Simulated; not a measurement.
# KYBeF6 (P2_1/m): the host for defect calculations

Aim: the runs on the perfect crystal KYBeF6 (P2_1/m) that a defect calculation needs first.

Main program and level: unnamed code; plane-wave PAW DFT, PBEsol; relaxation of the host's cell and atoms; PAW set soft_1, in the first sound run; inputs show where later runs differ.

## 1. Set-up

Symmetry: P2_1/m, No. 11, monoclinic system. Conventional cell: a = 6.464 Å, b = 5.866 Å, c = 7.134 Å, α = 90.00°, β = 112.90°, γ = 90.00°. K has 12 F at 2.78 to 3.29 Å nearest. Nearest to Y lie 8 F at 2.26 to 2.43 Å. Nearest to Be lie 4 F at 1.55 to 1.57 Å. Nearest to F lie 1 Be at 1.57 Å and 1 Y at 2.26 Å and 2 K at 3.07 to 3.11 Å. F has 1 Be at 1.55 Å and 1 Y at 2.29 Å and 1 K at 3.29 Å nearest. F has 2 Y at 2.29 Å and 2 K at 2.78 to 2.84 Å nearest. Farther neighbours and most contacts between anions are not listed.

## 2. Host cell relaxation

Lattice and positions are set free, within the symmetry that the program keeps.

Input file cell/input.yaml:

```yaml
crystal:
  lattice:
    - [6.463657, 0.0, 0.0]
    - [0.0, 5.865572, 0.0]
    - [-2.775742, 0.0, 6.571357]
  atoms:
    - { symbol: K, position: [0.071003, 0.25, 0.203523] }
    - { symbol: K, position: [0.928997, 0.75, 0.796477] }
    - { symbol: "Y", position: [0.388231, 0.25, 0.819195] }
    - { symbol: "Y", position: [0.611769, 0.75, 0.180805] }
    - { symbol: Be, position: [0.767715, 0.25, 0.535906] }
    - { symbol: Be, position: [0.232285, 0.75, 0.464094] }
    - { symbol: F, position: [0.767992, 0.4648, 0.405448] }
    - { symbol: F, position: [0.232008, 0.5352, 0.594552] }
    - { symbol: F, position: [0.232008, 0.9648, 0.594552] }
    - { symbol: F, position: [0.767992, 0.0352, 0.405448] }
    - { symbol: F, position: [0.558953, 0.25, 0.591444] }
    - { symbol: F, position: [0.441047, 0.75, 0.408556] }
    - { symbol: F, position: [0.679692, 0.498854, 0.96563] }
    - { symbol: F, position: [0.320308, 0.501146, 0.03437] }
    - { symbol: F, position: [0.320308, 0.998854, 0.03437] }
    - { symbol: F, position: [0.679692, 0.001146, 0.96563] }
    - { symbol: F, position: [0.986422, 0.25, 0.736194] }
    - { symbol: F, position: [0.013578, 0.75, 0.263806] }
basis:
  ecutwfc: 420
  xc_grid: 2
hamiltonian:
  xc: pbesol
  pseudopotentials: { kind: paw, paw: { folder: soft_1 }, xc_functional: pbe }
kpoints:
  mp_grid: { grid: [5, 5, 4] }
scf:
  occupations: { method: fixed }
  max_iter: 100
relax:
  f_tol: 0.005
  max_steps: 60
  cell: {}
output:
  forces: true
  stress: true
checkpoint:
  write: "../cell.run"
  compress: false
  write_wavefunctions: false
  write_every: 100000
```

Command:

```console
$ dft run input.yaml --threads 8 --pin off --max-ram 15073MiB --backend cpu --events-out ev --progress --plain --runs-dir out
```

Numbers of over 12 decimals in the logs are rounded to 6 here.

The log of the run:

```text
[... repeated set-up lines and file paths are left out, and long positions are rounded to six places ...]
Engine: dft, aarch64-unknown-linux-gnu
Pseudopotentials: kind: paw
Pseudopotential: K, paw, valence charge 9, recommended cutoff 420 eV (normal), soft_1/K.paw
Pseudopotential: Y, paw, valence charge 11, recommended cutoff 420 eV (normal), soft_1/Y.paw
Pseudopotential: Be, paw, valence charge 2, recommended cutoff 420 eV (normal), soft_1/Be.paw
Pseudopotential: F, paw, valence charge 7, recommended cutoff 420 eV (normal), soft_1/F.paw
Functional definition: PBEsol
  exchange = pbesol_x
  correlation = pbesol_c
Crystal: 18 atoms, lattice volume = 249.140 Å³
Basis set: ecut = 420 eV, 4863 PW (Γ), exchange–correlation on 90×80×96 points (8 copies of the dense FFT grid, shifted against one another)
Bands: 82, of which v1, the nominal top of the filled ones, is band 64 counted from 1 (63 counted from 0)
Symmetry: 4 space group operations
Space group: P21/m (ITA 11), of the structure as read, at distance tolerance 6.3e-5 Å
k-points: 33 of 100
Non-local potential: K, projectors of the file, l = 0: 3, l = 1: 2, l = 2: 2
Non-local potential: Y, projectors of the file, l = 0: 3, l = 1: 2, l = 2: 2, l = 3: 1
Non-local potential: Be, projectors of the file, l = 0: 2, l = 1: 2, l = 2: 1
Non-local potential: F, projectors of the file, l = 0: 2, l = 1: 2, l = 2: 1
PAW form: soft (Blöchl's): semilocal exchange-correlation on the pseudo side does not see the compensation charge
PAW frozen core: K, regenerated for the run's functional, and the local potential with it (the file was generated under x = pbe(κ = 0.804, μ = 0.219515), c = pbe(β = 0.066725))
PAW frozen core: Y, regenerated for the run's functional, and the local potential with it (the file was generated under x = pbe(κ = 0.804, μ = 0.219515), c = pbe(β = 0.066725))
PAW frozen core: Be, regenerated for the run's functional, and the local potential with it (the file was generated under x = pbe(κ = 0.804, μ = 0.219515), c = pbe(β = 0.066725))
PAW frozen core: F, regenerated for the run's functional, and the local potential with it (the file was generated under x = pbe(κ = 0.804, μ = 0.219515), c = pbe(β = 0.066725))
PAW one-centre angular grid: K, 110 points (default); XC on 64 Gauss nodes
PAW one-centre angular grid: Y, 590 points (default); XC on 64 Gauss nodes
PAW one-centre angular grid: Be, 110 points (default); XC on 64 Gauss nodes
PAW one-centre angular grid: F, 110 points (default); XC on 64 Gauss nodes
Initial density: superposition of atomic densities (chi_scale 0.1, normalization cell, long waves kept (reshape's long-wave potential 0.23 eV rms))
Initial wavefunctions: pseudopotential atomic-orbital guess
Functional: x = pbesol(κ = 0.804, μ = 0.123457), c = pbesol(β = 0.046)
SCF iter   1: F=—  HF=-20448.907889 eV  |F-HF|=—  |Δ(HF+E_count)|=         —  Δρ=9.77e-2  dr2=2.78e1  ethr=3.10e-3  ⟨swp⟩=4.8  Hψ=8525  notcnv=0  defer=524
preconditioner: auto → Resta (q_TF=auto, 2.442 Å⁻¹)  ε∞=3.8  [insulator: Δε(μ)=3.707 eV  Ē_g=15.471 eV  n_scr=66 (ndim 8)  ℏωp=25.8 eV  f_vac=0.010  ε∞_Penn≈3.8]
SCF iter   2: F=—  HF=-20441.283810 eV  |F-HF|=—  |Δ(HF+E_count)|=    7.62e0  Δρ=3.65e-2  dr2=4.46e0  ethr=3.10e-3  ⟨swp⟩=3.0  Hψ=5389  notcnv=0  defer=514
SCF iter   3: F=—  HF=-20440.060687 eV  |F-HF|=—  |Δ(HF+E_count)|=    1.22e0  Δρ=1.52e-2  dr2=1.35e0  ethr=3.10e-3  ⟨swp⟩=2.0  Hψ=4319  notcnv=0  defer=385
automatic band count: iteration 3 solves 78 bands in place of 82: the levels show a gap, and the empty bands left out lie too high to hold charge; the band table lists the bands solved (type scf.n_extra_bands for more)
SCF iter   4: F=—  HF=-20439.599442 eV  |F-HF|=—  |Δ(HF+E_count)|=   4.61e-1  Δρ=5.28e-3  dr2=1.26e-1  ethr=1.06e-3  ⟨swp⟩=3.0  Hψ=4629  notcnv=0  defer=391
SCF iter   5: F=—  HF=-20439.586827 eV  |F-HF|=—  |Δ(HF+E_count)|=   1.26e-2  Δρ=2.68e-3  dr2=1.14e-2  ethr=9.82e-5  ⟨swp⟩=3.0  Hψ=4357  notcnv=0  defer=396
SCF iter   6: F=—  HF=-20439.587327 eV  |F-HF|=—  |Δ(HF+E_count)|=   5.00e-4  Δρ=1.32e-3  dr2=2.84e-3  ethr=8.87e-6  ⟨swp⟩=2.8  Hψ=4401  notcnv=0  defer=396
SCF iter   7: F=—  HF=-20439.587616 eV  |F-HF|=—  |Δ(HF+E_count)|=   2.90e-4  Δρ=2.85e-4  dr2=2.09e-4  ethr=2.22e-6  ⟨swp⟩=2.4  Hψ=3526  notcnv=0  defer=396
SCF iter   8: F=—  HF=-20439.587802 eV  |F-HF|=—  |Δ(HF+E_count)|=   1.85e-4  Δρ=7.61e-5  dr2=1.82e-5  ethr=1.63e-7  ⟨swp⟩=2.0  Hψ=3758  notcnv=0  defer=396
SCF iter   9: F=—  HF=-20439.587654 eV  |F-HF|=—  |Δ(HF+E_count)|=   1.48e-4  Δρ=5.64e-5  dr2=5.13e-6  ethr=1.42e-8  ⟨swp⟩=2.0  Hψ=4260  notcnv=0  defer=377
SCF iter  10: F=—  HF=-20439.587654 eV  |F-HF|=—  |Δ(HF+E_count)|=   2.08e-7  Δρ=1.23e-5  dr2=3.78e-7  ethr=4.01e-9  ⟨swp⟩=2.2  Hψ=4170  notcnv=0  defer=377
SCF iter  11: F=-20439.587654 eV  HF=-20439.587654 eV  |F-HF|=1.75e-8  |Δ(HF+E_count)|=   1.82e-7  Δρ=2.71e-6  dr2=2.66e-8  ethr=7.81e-11  ⟨swp⟩=4.0  Hψ=8316  notcnv=0
SCF 1 converged in 11 iterations: F = -20439.587654 eV  dr2 = 2.66e-8
  greatest PAW one-centre occupation: 0.993 electrons in one spin orbital (limit 2), on the Y atom at site 3 (counted from 0), in its partial waves of l = 0
relax step   1: F+E_penalty+E_count = -20439.58765421 eV  Δ(F+E_penalty+E_count) = +0.000e0 eV  max|allowed force component| = 2.456e-1 eV/Å  Δτ_max = 0.0000 Å  P = -3.600 GPa  Ω = 249.140 Å³  (11 SCF iters, dr2 threshold 1.00e-7 eV, accepted)
[... the SCF cycles and remarks between the steps are left out from here to the last step ...]
relax step   2: F+E_penalty+E_count = -20439.73435308 eV  Δ(F+E_penalty+E_count) = -1.467e-1 eV  max|allowed force component| = 2.246e-1 eV/Å  Δτ_max = 0.0490 Å  P = +0.724 GPa  Ω = 234.651 Å³  energy of the carried Pulay correction = +3.178e-2 eV  (7 SCF iters, dr2 threshold 1.80e-6 eV, accepted)
relax step   3: F+E_penalty+E_count = -20439.74454873 eV  Δ(F+E_penalty+E_count) = -1.020e-2 eV  max|allowed force component| = 8.189e-2 eV/Å  Δτ_max = 0.0225 Å  P = -0.179 GPa  Ω = 238.175 Å³  energy of the carried Pulay correction = +2.388e-2 eV  (6 SCF iters, dr2 threshold 1.80e-6 eV, accepted)
relax step   4: F+E_penalty+E_count = -20439.74710470 eV  Δ(F+E_penalty+E_count) = -2.556e-3 eV  max|allowed force component| = 2.540e-2 eV/Å  Δτ_max = 0.0113 Å  P = -0.097 GPa  Ω = 237.704 Å³  energy of the carried Pulay correction = +2.492e-2 eV  (6 SCF iters, dr2 threshold 4.19e-7 eV, accepted)
relax step   5: F+E_penalty+E_count = -20439.74748223 eV  Δ(F+E_penalty+E_count) = -3.775e-4 eV  max|allowed force component| = 2.649e-2 eV/Å  Δτ_max = 0.0078 Å  P = +0.005 GPa  Ω = 237.561 Å³  energy of the carried Pulay correction = +2.524e-2 eV  (6 SCF iters, dr2 threshold 4.70e-8 eV, accepted)
relax step   6: F+E_penalty+E_count = -20439.74785420 eV  Δ(F+E_penalty+E_count) = -3.720e-4 eV  max|allowed force component| = 8.538e-3 eV/Å  Δτ_max = 0.0066 Å  P = -0.007 GPa  Ω = 237.443 Å³  energy of the carried Pulay correction = +2.551e-2 eV  (5 SCF iters, dr2 threshold 4.39e-8 eV, accepted)
relax step   7: F+E_penalty+E_count = -20439.74783107 eV  Δ(F+E_penalty+E_count) = +2.313e-5 eV  max|allowed force component| = 2.456e-3 eV/Å  Δτ_max = 0.0029 Å  P = +0.001 GPa  Ω = 237.473 Å³  energy of the carried Pulay correction = +2.544e-2 eV  (6 SCF iters, dr2 threshold 4.56e-9 eV, accepted)
relax step   8: F+E_penalty+E_count = -20439.72986121 eV  Δ(F+E_penalty+E_count) = +1.797e-2 eV  max|allowed force component| = 2.467e-3 eV/Å  Δτ_max = 0.0000 Å  P = -0.189 GPa  Ω = 237.473 Å³  stress off target by 2.00e-1 GPa  SCF on the basis re-selected at this cell (its energy is not comparable with the rows above)  (6 SCF iters)
relax step   9: F+E_penalty+E_count = -20439.73228247 eV  Δ(F+E_penalty+E_count) = -2.421e-3 eV  max|allowed force component| = 5.934e-3 eV/Å  Δτ_max = 0.0078 Å  P = -0.001 GPa  Ω = 236.605 Å³  energy of the carried Pulay correction = +1.901e-3 eV  (6 SCF iters, dr2 threshold 1.00e-7 eV, accepted)
relax step  10: F+E_penalty+E_count = -20439.73245309 eV  Δ(F+E_penalty+E_count) = -1.706e-4 eV  max|allowed force component| = 3.991e-3 eV/Å  Δτ_max = 0.0035 Å  P = +0.008 GPa  Ω = 236.544 Å³  energy of the carried Pulay correction = +2.034e-3 eV  (7 SCF iters, dr2 threshold 2.20e-9 eV, accepted)
iter 1 solved again at ethr=1.98e-8 eV; its pass at ethr=3.10e-3 eV (dr2=2.53e-5 eV) is discarded
SCF iter   1: F=—  HF=-20439.730608 eV  |F-HF|=—  |Δ(HF+E_count)|=         —  Δρ=3.51e-5  dr2=4.10e-7  ethr=1.98e-8  ⟨swp⟩=4.0  Hψ=15660  notcnv=0  defer=528
SCF iter   2: F=—  HF=-20439.730344 eV  |F-HF|=—  |Δ(HF+E_count)|=   2.64e-4  Δρ=1.52e-5  dr2=9.49e-8  ethr=3.20e-10  ⟨swp⟩=2.0  Hψ=4464  notcnv=0  defer=528
SCF iter   3: F=—  HF=-20439.730344 eV  |F-HF|=—  |Δ(HF+E_count)|=   9.25e-8  Δρ=5.28e-6  dr2=8.88e-9  ethr=7.41e-11  ⟨swp⟩=2.1  Hψ=3052  notcnv=0  defer=528
SCF iter   4: F=—  HF=-20439.730344 eV  |F-HF|=—  |Δ(HF+E_count)|=   1.02e-8  Δρ=4.09e-7  dr2=2.10e-10  ethr=6.94e-12  ⟨swp⟩=2.0  Hψ=4191  notcnv=0  defer=528
SCF iter   5: F=-20439.730344 eV  HF=-20439.730344 eV  |F-HF|=3.64e-12  |Δ(HF+E_count)|=  1.46e-11  Δρ=1.25e-7  dr2=3.26e-11  ethr=1.00e-12  ⟨swp⟩=4.0  Hψ=7579  notcnv=0
SCF 11 converged in 5 iterations: F = -20439.730344 eV  dr2 = 3.26e-11
relax step  11: F+E_penalty+E_count = -20439.73034402 eV  Δ(F+E_penalty+E_count) = +2.109e-3 eV  max|allowed force component| = 4.027e-3 eV/Å  Δτ_max = 0.0000 Å  P = -0.004 GPa  Ω = 236.544 Å³  stress off target by 2.08e-2 GPa  SCF on the basis re-selected at this cell (its energy is not comparable with the rows above)  (5 SCF iters)
basis re-selected at this cell: Δ(F+E_penalty+E_count) = +2.109e-3 eV, ΔP = -0.012 GPa vs the last step (what re-selecting the basis moved, of the pressure what is left beyond the Pulay correction that the steps carried, after the strain that the cell walked [...]
SCF converged after 5 iterations
Free energy (F): -20439.730344 eV
Harris-Foulkes:  -20439.730344 eV  (|F-HF|=3.64e-12)
Internal energy: -20439.730344 eV  (E = F + TS)
E sigma→0 (E₀):  -20439.730344 eV
Fermi energy:    2.186342 eV
--- Per-component energies (eV) ---
  E_band       = -885.858402
  E_kinetic    = 3560.070799
  E_local      = -9574.386845  (includes V_loc(G=0)·N_el)
  E_nonlocal   = 1139.281904
  E_hartree    = 3482.073042
  E_xc         = -1577.979993
  E_vxc        = -1961.136465  (∫ρ·V_xc dr)
  E_paw        = -9542.780960  (= ΣΔE_a)
  E_vpaw       = -1013.842065  (= ΣTr[D̂ρ^β])
  E_aug_tail   = 0.008441  (compensation charges beyond the density's cutoff)
  E_ewald      = -7927.058423
  E_core_change = 1.041692  (= ΣΔE_core)
  E_smearing   = -0.000000  (= −TS)
  E_closure    = 0.000000  (closes the sum)
  Σ components = -20439.730344   (vs F -20439.730344, Δ=0.00e0)
--- Forces (eV/Å), atoms counted from 1 ---
  atom   1  K      0.00087553     0.00000000     0.00026286
  atom   2  K     -0.00087553     0.00000000    -0.00026286
  atom   3  Y     -0.00106958    -0.00000000     0.00198487
  atom   4  Y      0.00106958     0.00000000    -0.00198487
  atom   5  Be    -0.00402655    -0.00000000     0.00052965
  atom   6  Be     0.00402655     0.00000000    -0.00052965
  atom   7  F     -0.00049399    -0.00043573     0.00061806
  atom   8  F      0.00049399     0.00043573    -0.00061806
  atom   9  F      0.00049399    -0.00043573    -0.00061806
  atom  10  F     -0.00049399     0.00043573     0.00061806
  atom  11  F      0.00311715     0.00000000    -0.00231139
  atom  12  F     -0.00311715    -0.00000000     0.00231139
  atom  13  F      0.00031242    -0.00090853    -0.00154164
  atom  14  F     -0.00031242     0.00090853     0.00154164
  atom  15  F     -0.00031242    -0.00090853     0.00154164
  atom  16  F      0.00031242     0.00090853    -0.00154164
  atom  17  F     -0.00248329     0.00000000    -0.00169796
  atom  18  F      0.00248329    -0.00000000     0.00169796
  max |Σ_I F_I| component: 6.51e-19 eV/Å
--- Stress (GPa, compression-positive) ---
       -0.020656       0.000000       0.001766
        0.000000       0.011154       0.000000
        0.001778       0.000000      -0.002242
  P = ⅓ Tr σ = -0.0039 GPa (-0.039 kbar)
--- Relaxed structure (9 steps of the walk, 9 accepted, 2 SCFs on fresh bases) ---
  F+E_penalty+E_count = -20439.73034402 eV   max|allowed force component| = 4.027e-3 eV/Å   (the final SCF, on the basis selected at the relaxed cell)
  cell:  # Å, volume = 236.5439 Å³
    - [6.337620, 0, -7.50201599940376e-5]
    - [0, 5.789071, -3.688640555571706e-17]
    - [-2.721693, -4.1314095238776655e-17, 6.447316]
  atoms:
    - { symbol: K, position: [0.068487, 0.250000, 0.204196] }
    - { symbol: K, position: [0.931513, 0.750000, 0.795804] }
    - { symbol: Y, position: [0.387912, 0.250000, 0.820475] }
    - { symbol: Y, position: [0.612088, 0.750000, 0.179525] }
    - { symbol: Be, position: [0.768392, 0.250000, 0.536988] }
    - { symbol: Be, position: [0.231608, 0.750000, 0.463012] }
    - { symbol: F, position: [0.770109, 0.465689, 0.405106] }
    - { symbol: F, position: [0.229891, 0.534311, 0.594894] }
    - { symbol: F, position: [0.229891, 0.965689, 0.594894] }
    - { symbol: F, position: [0.770109, 0.034311, 0.405106] }
    - { symbol: F, position: [0.555535, 0.250000, 0.590062] }
    - { symbol: F, position: [0.444465, 0.750000, 0.409938] }
    - { symbol: F, position: [0.680562, 0.498137, 0.964806] }
    - { symbol: F, position: [0.319438, 0.501863, 0.035194] }
    - { symbol: F, position: [0.319438, 0.998137, 0.035194] }
    - { symbol: F, position: [0.680562, 0.001863, 0.964806] }
    - { symbol: F, position: [0.989228, 0.250000, 0.740590] }
    - { symbol: F, position: [0.010772, 0.750000, 0.259410] }
```

It took 77 s on 8 threads of Arm Neoverse N1, shared host; peak memory 1.4 GiB.

Relaxation path:

```csv
step,energy less that of the first step (eV),largest force component (eV/Å),pressure (GPa),volume (Å³)
1,0.0000,0.2456,-3.60,249.14
2,-0.1467,0.2246,0.72,234.65
3,-0.1569,0.0819,-0.18,238.17
4,-0.1595,0.0254,-0.10,237.70
5,-0.1598,0.0265,0.01,237.56
6,-0.1602,0.0085,-0.01,237.44
7,-0.1602,0.0025,0.00,237.47
8,-0.1422,0.0025,-0.19,237.47
9,-0.1446,0.0059,0.00,236.61
10,-0.1448,0.0040,0.01,236.54
11*,-0.1427,0.0040,0.00,236.54
```

Relaxation steps marked * repeat the geometry before them on a plane-wave basis chosen anew for their cell, so energy and pressure can jump there. The log counts 2 steps on a newly chosen plane-wave basis, not all of them marked here; energy and pressure can jump at such steps.

Forces are held to the 4 operations that the run works with; a distortion that breaks them can't arise in this run.

```csv
cell as run,before,after,change
a (Å),6.464,6.338,-1.9 %
b (Å),5.866,5.789,-1.3 %
c (Å),7.134,6.998,-1.9 %
β (°),112.90,112.89,-0.0 %
volume (Å³/atom),13.84,13.14,-5.1 %
```

The atoms that moved most (Å, as changes of fractional coordinates times the final cell):

```csv
atom,dx,dy,dz,length
F17,0.006,0.000,0.028,0.029
F18,-0.006,0.000,-0.028,0.029
F12,0.018,0.000,0.009,0.020
F11,-0.018,0.000,-0.009,0.020
K2,0.018,0.000,-0.004,0.018
K1,-0.018,0.000,0.004,0.018
F7,0.014,0.005,-0.002,0.015
F10,0.014,-0.005,-0.002,0.015
```

The relaxed structure:

```
K Y Be F
1.0
     6.33762    0.00000   -0.00008
     0.00000    5.78907    0.00000
    -2.72169    0.00000    6.44732
K Y Be F
2 2 2 12
Direct
  0.06849 0.25000 0.20420
  0.93151 0.75000 0.79580
  0.38791 0.25000 0.82048
  0.61209 0.75000 0.17952
  0.76839 0.25000 0.53699
  0.23161 0.75000 0.46301
  0.77011 0.46569 0.40511
  0.22989 0.53431 0.59489
  0.22989 0.96569 0.59489
  0.77011 0.03431 0.40511
  0.55553 0.25000 0.59006
  0.44447 0.75000 0.40994
  0.68056 0.49814 0.96481
  0.31944 0.50186 0.03519
  0.31944 0.99814 0.03519
  0.68056 0.00186 0.96481
  0.98923 0.25000 0.74059
  0.01077 0.75000 0.25941
```

This step gave:

- pressure: -0.003915 GPa

The relaxation ends with a largest force component of 0.0040 eV/Å and a pressure of 0.00 GPa.

[end of part 1 of 3]

[Logs are printed without paths, hosts, clocks, repeated set-up lines and the standing remarks that a program may print on its own settings, such as how far it seeks lower states.]

[Hosts, paths, dates, database ids (printed as entryN), source tags and the programs' standing remarks are cut or masked in the printed files.]

[Runs of the host that timed out are not shown.]

[For some hosts the program warned that the k-mesh of the response run may be too coarse for force constants and the static dielectric constant; such warnings are not always shown.]
